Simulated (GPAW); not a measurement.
A self-consistent single point of KMgH3 (Pm-3m, 5 atoms in the cell) with GPAW.

Method: PBEsol, GPAW PAW datasets PBEsol (made by gpaw-setup) (plane waves; GPAW 25.7.0).

```
KMgH3
1.0
    3.98810     0.00000     0.00000
    0.00000     3.98810     0.00000
    0.00000     0.00000     3.98810
K Mg H
1 1 3
Direct
  0.00000   0.00000   0.00000
  0.50000   0.50000   0.50000
  0.50000   0.00000   0.50000
  0.00000   0.50000   0.50000
  0.50000   0.50000   0.00000
```

Reference input (self-consistent single point, DFT LDA (Perdew-Wang 92), plane waves, GPAW PAW datasets LDA (gpaw-data 1.0.1)): mode = pw; ecut = 850 eV; xc = LDA; kpts = 4 4 4; mesh shift (steps) = 0 0 0; occupations.name = fixed-uniform; nbands = -4; convergence.density = 1e-05 e/electron; convergence.energy = 1e-05 eV/electron; convergence.bands = -2; symmetry.symmorphic = false; symmetry.tolerance = 0.0005. This run's input differs from it in these lines:

```diff
@@ -16,3 +16,3 @@
 calc = GPAW(mode=PW(850),
-            xc='LDA',
+            xc='PBEsol',
             kpts={'size': (4, 4, 4), 'gamma': True},
```

Its files differ too (potentials: GPAW PAW datasets PBEsol (made by gpaw-setup)).

Output (repeated stretches shortened):

```
     iter     time        total  log10-change:
                         energy   eigst   dens
iter:   1 --:--:--   -16.004433   +0.43
iter:   2 --:--:--   -15.847154   -0.25  -1.02
iter:   3 --:--:--   -14.761921   -0.10  -1.06
iter:   4 --:--:--   -14.771417   -0.23  -1.76
iter:   5 --:--:--   -14.932109   -1.03  -1.82
iter:   6 --:--:--   -14.760679   -0.90  -1.61
iter:   7 --:--:--   -14.780986   -1.08  -2.44
iter:   8 --:--:--   -14.759683   -1.63  -2.08
iter:   9 --:--:--   -14.759677   -1.92  -3.32
iter:  10 --:--:--   -14.759739c  -2.16  -3.49
iter:  11 --:--:--   -14.759725c  -2.48  -3.42
   [... lines left out ...]
iter:  15 --:--:--   -14.759666c  -3.73  -4.18
iter:  16 --:--:--   -14.759666c  -2.64  -4.99
iter:  17 --:--:--   -14.759666c  -4.39  -5.48c
iter:  18 --:--:--   -14.759666c  -4.75  -5.50c
iter:  19 --:--:--   -14.759666c  -4.98  -5.57c
iter:  20 --:--:--   -14.759666c  -5.06  -5.62c
iter:  21 --:--:--   -14.759666c  -5.65  -5.81c
iter:  22 --:--:--   -14.759666c  -6.16  -5.85c
iter:  23 --:--:--   -14.759666c  -6.44  -6.10c
iter:  24 --:--:--   -14.759666c  -6.82  -6.20c
iter:  25 --:--:--   -14.759666c  -7.02  -6.26c
iter:  26 --:--:--   -14.759666c  -7.37  -6.39c
iter:  27 --:--:--   -14.759666c  -7.55c -6.59c
Converged after 27 iterations.

Dipole moment: (0.000000, -0.000000, -0.000000) |e|*Ang

Energy contributions relative to reference atoms: (reference = -21834.844129)

Kinetic:         +5.752796
Potential:       -4.575519
External:        +0.000000
XC:             -15.187057
Entropy (-ST):   +0.000000
Local:           -0.749886
SIC:             +0.000000
--------------------------
Free energy:    -14.759666
Extrapolated:   -14.759666

Showing only first 2 kpts
 Kpt  Band  Eigenvalues  Occupancy
  0     9      1.10203    2.00000
  0    10      1.10203    2.00000
  0    11      7.31013    0.00000
  0    12      7.31013    0.00000

  1     9      0.17207    2.00000
  1    10      1.32831    2.00000
  1    11      7.08184    0.00000
  1    12      7.08184    0.00000

Fermi level: 2.76701

Gap: 2.343 eV
Transition (v -> c):
   [... lines left out ...]
Direct gap: 4.513 eV
   [... lines left out ...]
Energy (eV): -14.759666

Forces in eV/Ang:
  0 K    -0.00000   -0.00000   -0.00000
  1 Mg    0.00000    0.00000    0.00000
  2 H     0.00000    0.00000    0.00000
  3 H     0.00000   -0.00000    0.00000
  4 H     0.00000    0.00000    0.00000

Stress tensor:
     0.001837     0.000000     0.000000
     0.000000     0.001837     0.000000
     0.000000     0.000000     0.001837
Stress (GPa, Voigt): [0.2943 0.2943 0.2943 0.     0.     0.    ]
```

The run converged in 27 iterations. GPAW prints stress with tension positive. Against the reference run the pressure goes from -2.08 to -0.29 GPa and the gap on the mesh goes from 2.149 to 2.343 eV.

The starting cell comes from a database of computed structures (which also holds hypothetical and non-ambient phases and stackings), without a prior relaxation at this level.
